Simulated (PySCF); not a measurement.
Gas-phase reaction: SiH₂ClNH₂ + SiCl₂F₂ = SiCl₃NH₂ + F + SiH₂F

Computed with PySCF and rigid-rotor harmonic-oscillator thermochemistry at 1 bar. † marks an energy on the PBE0/def2-TZVP geometry and frequencies; other levels use their own. MP2 freezes the core. 6-31G* has spherical d functions here. Open shells (unrestricted): F (multiplicity 2, electronic degeneracy 6), SiH₂F (multiplicity 2); the rest are closed-shell singlets. Spin-orbit splitting is ignored; it lowers the true energy and changes the entropy of F. SiH₂ClNH₂, SiCl₃NH₂, SiH₂F: computed as isolated molecules; such fragments, hydroxides, amides, oligomers or adducts are transient or little studied in the gas. MP2 isn't extrapolated to the basis-set limit; its ΔH°(298 K) is 639.5 kJ in def2-SVP and 683.7 kJ in def2-TZVPP. The harmonic model lacks anharmonicity and excited electronic states, which grow with temperature; levels with a mode under 35 cm⁻¹ are left out. Internal rotation in SiH₂ClNH₂, SiCl₃NH₂ is treated as a harmonic vibration of one conformer, which makes the entropy rough.

ΔH° and ΔS° at 298 K: HF/6-31G* 505 kJ, 154 J/K; HF/def2-TZVP† 510 kJ, 153 J/K; M06-2X/def2-TZVP† 664 kJ, 153 J/K; MP2/def2-SVP† 639 kJ, 153 J/K; PBE/def2-TZVP† 657 kJ, 153 J/K; PBE0/def2-QZVP† 644 kJ, 153 J/K.

Problem. With the heat capacities included, give log10 K (1 bar) at 600, 1400, 1600, 2000, 2500 K from HF/6-31G*, HF/def2-TZVP†, M06-2X/def2-TZVP†, MP2/def2-SVP†, PBE/def2-TZVP†, PBE0/def2-QZVP†.

Solution. 
```tsv
T (K)	HF/6-31G*	HF/def2-TZVP†	M06-2X/def2-TZVP†	MP2/def2-SVP†	PBE/def2-TZVP†	PBE0/def2-QZVP†
600	-35.9	-36.3	-49.7	-47.6	-49.1	-48.0
1400	-10.6	-10.8	-16.6	-15.7	-16.3	-15.9
1600	-8.3	-8.5	-13.5	-12.7	-13.3	-12.9
2000	-5.0	-5.1	-9.2	-8.5	-9.0	-8.7
2500	-2.3	-2.5	-5.7	-5.2	-5.6	-5.3
```
